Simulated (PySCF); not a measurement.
Gas-phase reaction: H₃SiSiCl₃ = SiHCl₃ + 2 H + Si

Method: PySCF energies (xtb for GFN2) plus ideal-gas RRHO corrections (1 bar). † marks an energy on the PBE0/def2-TZVP geometry and frequencies; other levels use their own. MP2 freezes the core. 6-31G* has spherical d functions here. Open shells (unrestricted): H (multiplicity 2), Si (multiplicity 3, electronic degeneracy 9); the rest are closed-shell singlets. GFN2 has no spin-polarisation term. Spin-orbit splitting is ignored; it lowers the true energy and changes the entropy of Si. H₃SiSiCl₃: computed as isolated molecules; such fragments, hydroxides, amides, oligomers or adducts are transient or little studied in the gas. MP2 isn't extrapolated to the basis-set limit; its ΔH°(298 K) is 774.5 kJ in def2-SVP and 816.5 kJ in def2-TZVPP. The harmonic model lacks anharmonicity and excited electronic states, which grow with temperature; levels with a mode under 35 cm⁻¹ are left out. Internal rotation in H₃SiSiCl₃ is treated as a harmonic vibration of one conformer, which makes the entropy rough.

ΔH° and ΔS° at 298 K: BLYP/def2-TZVP† 816 kJ, 336 J/K; GFN2-xTB 975 kJ, 324 J/K; HF/6-31G* 624 kJ, 341 J/K; MP2/def2-TZVPP† 817 kJ, 336 J/K; PBE0/def2-TZVP 834 kJ, 336 J/K.

**Question.** With the heat capacities included, give log10 K (1 bar) at 600, 1000, 1200, 1400, 2500 K from BLYP/def2-TZVP†, GFN2-xTB, HF/6-31G*, MP2/def2-TZVPP†, PBE0/def2-TZVP.

**Answer.** 
```csv
T (K),BLYP/def2-TZVP†,GFN2-xTB,HF/6-31G*,MP2/def2-TZVPP†,PBE0/def2-TZVP
600,-53.3,-67.8,-36.3,-53.4,-54.9
1000,-24.7,-33.7,-14.4,-24.8,-25.7
1200,-17.6,-25.2,-8.9,-17.6,-18.4
1400,-12.5,-19.1,-5.0,-12.5,-13.2
2500,0.9,-3.1,5.3,0.9,0.5
```
